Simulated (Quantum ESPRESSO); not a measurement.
# Short convergence ladders for Rb (Im-3m, 1 atom in the cell)

```xyz
1
Lattice="-2.8335 2.8335 2.8335 2.8335 -2.8335 2.8335 2.8335 2.8335 -2.8335" Properties=species:S:1:pos:R:3 pbc="T T T"
Rb     0.0000     0.0000     0.0000
```

Base method: LDA (PW92), PseudoDojo standard norm-conserving (LDA) pseudopotentials (plane waves; Quantum ESPRESSO 7.5).

Base settings: ecutwfc = 45 Ry; occupations = smearing; smearing = fd; degauss = 0.0073499 Ry; potentials = {Rb: Rb.upf}; K_POINTS = automatic 8 8 8 0 0 0; conv_thr = 1e-11 Ry; mixing_beta = 0.4.

The count of work is k-points × plane waves × bands × iterations; it is no time. Core times come from one kind of shared machine, to one figure; runs under 30 s give none.

**The k-point mesh at a smearing width of 0.05 eV**

In this ladder: degauss = 0.0036749 Ry.

The second cell is the first with its lattice scaled by 0.98.

```csv
K_POINTS,free energy less the last step's (meV/atom),energy of the compressed cell less the first (meV/atom),pressure (GPa),count of work / last,core time / last (rough)
automatic 3 3 3 0 0 0,-85.99,-15.51,-0.53,0.016,–
automatic 4 4 4 0 0 0,52.60,-9.05,-0.35,0.031,–
automatic 5 5 5 0 0 0,-5.04,-12.55,-0.44,0.039,–
automatic 6 6 6 0 0 0,12.23,-11.32,-0.41,0.062,–
automatic 8 8 8 0 0 0,4.41,-11.70,-0.42,0.11,–
automatic 9 9 9 0 0 0,-2.21,-12.19,-0.43,0.14,–
automatic 11 11 11 0 0 0,-1.17,-12.18,-0.43,0.22,0.3
automatic 16 16 16 0 0 0,-0.04,-12.03,-0.43,0.63,0.5
automatic 20 20 20 0 0 0,0.00,-12.05,-0.43,1.0,1
```

Coarsest K_POINTS that holds the energy of the compressed cell less the first within 0.2 meV/atom of the last step, with all finer ones: automatic 9 9 9 0 0 0, at 0.14 of the last step's count of work; the step before is off by 0.35 meV/atom.

Coarsest K_POINTS that holds the pressure within 0.05 GPa of the last step, with all finer ones: automatic 5 5 5 0 0 0, at 0.039 of the last step's count of work; the step before is off by 0.08 GPa.

Coarsest K_POINTS that holds the free energy within 1 meV/atom of the last step, with all finer ones: automatic 16 16 16 0 0 0; the step before is off by 1.2 meV/atom.

The energy difference between the two cells stays within 1 meV/atom of the last step's from automatic 5 5 5 0 0 0 on, the total only from automatic 16 16 16 0 0 0 on: much of the error is common to both cells and cancels.

**The width of Gaussian smearing**

In this ladder: smearing = gauss; K_POINTS = automatic 13 13 13 0 0 0.

Narrow widths need finer meshes than wide ones, so the last steps can hold mesh noise.

| degauss | free energy less the last step's (meV/atom) | energy extrapolated to zero width less the last step's (meV/atom) |
|---|---|---|
| 0.073499 Ry | -218.86 | -4.50 |
| 0.036749 Ry | -56.02 | -1.17 |
| 0.02205 Ry | -19.97 | 0.06 |
| 0.0147 Ry | -8.51 | 0.00 |
| 0.0073499 Ry | -1.72 | -0.04 |
| 0.0036749 Ry | 0.00 | 0.00 |

Widest degauss that holds the energy extrapolated to zero width within 2 meV/atom of the last step, with all finer ones: 0.036749 Ry; the step before is off by 4.5 meV/atom.

Widest degauss that holds the free energy within 5 meV/atom of the last step, with all finer ones: 0.0073499 Ry; the step before is off by 8.5 meV/atom.

The extrapolation to zero width removes most of the smearing's effect on the energy.

**The mesh under tetrahedron occupations**

In this ladder: occupations = tetrahedra_opt; smearing = default; degauss = default.

| K_POINTS | free energy less the last step's (meV/atom) | count of work / last | core time / last (rough) |
|---|---|---|---|
| automatic 4 4 4 0 0 0 | 106.11 | 0.044 | – |
| automatic 5 5 5 0 0 0 | 54.82 | 0.045 | – |
| automatic 7 7 7 0 0 0 | 21.61 | 0.090 | – |
| automatic 8 8 8 0 0 0 | 13.77 | 0.13 | – |
| automatic 10 10 10 0 0 0 | 5.94 | 0.21 | 0.3 |
| automatic 12 12 12 0 0 0 | 2.70 | 0.33 | 0.6 |
| automatic 15 15 15 0 0 0 | 0.82 | 0.55 | 0.8 |
| automatic 19 19 19 0 0 0 | 0.00 | 1.0 | 1 |

Coarsest K_POINTS that holds the free energy within 5 meV/atom of the last step, with all finer ones: automatic 12 12 12 0 0 0, at 0.33 of the last step's count of work; the step before is off by 5.9 meV/atom.

On the base run: the starting cell has typed, rounded lattice constants, without a prior relaxation at this level. Its lattice was rescaled by up to half a per cent.
